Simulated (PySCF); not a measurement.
Gas-phase reaction: CH₂OH + 3 C₂H₂ (acetylene) ⇌ HCO + 2 C₃H₄ (allene)

Computed with PySCF (xtb for GFN2) and rigid-rotor harmonic-oscillator thermochemistry at 1 bar. The comparison is the NASA 1993 polynomial table, which mixes measured and estimated data. † marks an energy on the PBE0/def2-TZVP geometry and frequencies; other levels use their own. MP2 and CCSD(T) freeze the core. Open shells (unrestricted): CH₂OH (multiplicity 2), HCO (multiplicity 2); the rest are closed-shell singlets. GFN2 has no spin-polarisation term. No R ln 2 is added for the mirror-image form of CH₂OH. MP2 isn't extrapolated to the basis-set limit; its ΔH°(298 K) is -262.1 kJ in def2-SVP and -235.7 kJ in def2-TZVPP. CCSD(T) isn't extrapolated to the basis-set limit; its ΔH°(298 K) is -285.5 kJ in def2-SVP and -254.6 kJ in def2-TZVPP. The harmonic model lacks anharmonicity and excited electronic states, which grow with temperature; levels with a mode under 35 cm⁻¹ are left out. Internal rotation in CH₂OH is treated as a harmonic vibration of one conformer, which makes the entropy rough. The table's entry may be an old estimate for CH₂OH, HCO (not checked at source).

```csv
level,"ΔH°(298 K), kJ",minus table,"ΔG°(2000 K), kJ"
table,-251.9,-,45.8
BLYP/def2-TZVP†,-291.1,-39.2,1.9
CCSD(T)/def2-SVP†,-285.5,-33.6,7.4
CCSD(T)/def2-TZVPP†,-254.6,-2.7,38.3
GFN2-xTB,-223.1,28.8,74.7
MP2/def2-SVP†,-262.1,-10.2,30.8
PBE/def2-SVP,-358.1,-106.2,-75.2
PBE/def2-TZVP†,-325.7,-73.8,-32.8
r2SCAN/def2-TZVP†,-314.3,-62.4,-21.4
ωB97M-V/def2-TZVP†,-281.8,-29.9,11.1
```
